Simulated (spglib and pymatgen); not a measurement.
An unreduced description of a crystal follows.

```
LaCoO3
1.0
    2.56356    -4.72942     0.00000
    5.37846     0.00000     0.00000
   -8.03640    -1.60229     4.45047
Co La O
2 2 6
Direct
  0.03459   0.60477   0.71939
  0.53459   0.10477   0.21939
  0.28230   0.35871   0.96978
  0.78688   0.85083   0.46900
  0.82572   0.81408   0.96837
  0.80050   0.43531   0.03664
  0.24346   0.39546   0.47041
  0.71715   0.49572   0.52464
  0.26868   0.77423   0.40214
  0.35203   0.71382   0.91414
```

**Question.** Determine the space group and list the independent atoms.

**Answer.** Triclinic, point group -1, Pearson symbol aP10; the primitive cell holds 10 atoms. Sites, in one of the equivalent choices of origin:

Space group P-1 (No. 2); a = 5.378 Å, b = 5.380 Å, c = 5.426 Å, α = 91.50°, β = 119.33°, γ = 118.46°

```csv
atom,site,symmetry,x,y,z
La,2i,1,0.0035,0.2523,0.2504
Co,1e,-1,0.5000,0.5000,0.0000
Co,1f,-1,0.5000,0.0000,0.5000
O,2i,1,0.0133,0.7341,0.3172
O,2i,1,0.4143,0.1826,0.1948
O,2i,1,0.4603,0.7089,0.2490
```

Structure: Materials Project mp-561922, relaxed with DFT. Analysis: spglib and pymatgen, 0.01 Å.
